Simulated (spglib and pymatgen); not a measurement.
## LiSnAu: a form to analyse

A powder of LiSnAu is hexagonal.

Simulated powder pattern, Fe Kα, λ = 1.93735 Å (kinematic, ideal powder, no thermal factors, no anomalous dispersion; the 18 strongest lines at most, above 1 %, up to 2θ = 90°):

```csv
2θ (°),I/Imax (%)
27.53,99
33.32,24
37.31,64
46.99,57
48.67,100
56.83,15
60.26,5.2
62.89,90
64.77,4.3
69.97,18
78.02,12
79.55,8.6
81.00,5.1
85.03,2.3
86.09,10.0
89.83,21
```

Task: Index the lines and give the lattice centring and cell parameters.

Result: Centring P, a = 4.701 Å, b = 4.701 Å, c = 6.056 Å, α = 90.00°, β = 90.00°, γ = 120.00°. Lines: 27.53° (1 0 -1 0), 33.32° (1 0 -1 1), 37.31° (0002), 46.99° (1 0 -1 2), 48.67° (1 1 -2 0), 56.83° (2 0 -2 0), 60.26° (2 0 -2 1), 62.89° (1 1 -2 2), 64.77° (1 0 -1 3), 69.97° (2 0 -2 2), 78.02° (2 1 -3 0), 79.55° (0004), 81.00° (2 1 -3 1), 85.03° (2 0 -2 3), 86.09° (1 0 -1 4), 89.83° (2 1 -3 2). The structure behind the pattern has space group P6₃/mmc (No. 194); the lines alone need not fix it.

Structure: Materials Project mp-11977, relaxed with DFT. Analysis: spglib and pymatgen, 0.01 Å.
